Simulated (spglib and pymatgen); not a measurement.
Space group C2/m (No. 12); a = 10.4173 Å, b = 10.8078 Å, c = 6.2657 Å, α = γ = 90.00°, β = 107.92°

```tsv
atom	site	symmetry	x	y	z
Rh	4g	2	0.0000	0.1604	0.0000
Rh	2c	2/m	0.5000	0.5000	0.5000
Rh	4i	m	0.3501	0.0000	0.0532
Rh	8j	1	0.3626	0.1460	0.4506
S	8j	1	0.3500	0.2093	0.1005
S	4i	m	0.3821	0.5000	0.1112
S	8j	1	0.1259	0.1583	0.3859
S	4i	m	0.0844	0.5000	0.2730
```

Question: How many optical modes are there at Γ, of which symmetry, and which show in IR and Raman spectra?

Answer: Point group 2/m, 21 atoms in the primitive cell, 63 modes. Γ = 16Ag + 14Bg + 14Au + 19Bu. Acoustic: Au + 2Bu. IR active: 13Au + 17Bu. Raman active: 16Ag + 14Bg. Silent: none. (Labels as in phonopy's character tables, standard setting.)

Structure: Materials Project mp-29841, relaxed with DFT. Analysis: spglib and pymatgen, 0.01 Å.
